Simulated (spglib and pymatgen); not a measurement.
**Lu₂CdS₄ structure problem**

Space group Fd-3m, origin choice 1 (No. 227); a = 11.044 Å, b = 11.044 Å, c = 11.044 Å, α = 90.00°, β = 90.00°, γ = 90.00°

```csv
atom,site,symmetry,x,y,z
Lu,16c,.-3m,0.1250,0.1250,0.1250
Cd,8b,-43m,0.5000,0.5000,0.5000
S,32e,.3m,0.3666,0.3666,0.3666
```

Question: Which reflections appear in the electron diffraction pattern down [100]?

Answer: one of each Friedel pair, out to 0.57 1/Å (kinematic intensities, thin crystal, no double diffraction; above 0.5 % of the strongest):

| hkl | g (1/Å) | d (Å) | I (%) |
|---|---|---|---|
| 022 | 0.256 | 3.905 | 9.0 |
| 0 2 -2 | 0.256 | 3.905 | 9.0 |
| 040 | 0.362 | 2.761 | 75 |
| 004 | 0.362 | 2.761 | 75 |
| 044 | 0.512 | 1.952 | 100 |
| 0 4 -4 | 0.512 | 1.952 | 100 |
| 062 | 0.573 | 1.746 | 2.6 |
| 0 6 -2 | 0.573 | 1.746 | 2.6 |
| 026 | 0.573 | 1.746 | 2.6 |
| 0 2 -6 | 0.573 | 1.746 | 2.6 |

Coordinates from mp-8269 of the Materials Project (computed, not measured). By spglib and pymatgen, symprec 0.01 Å.
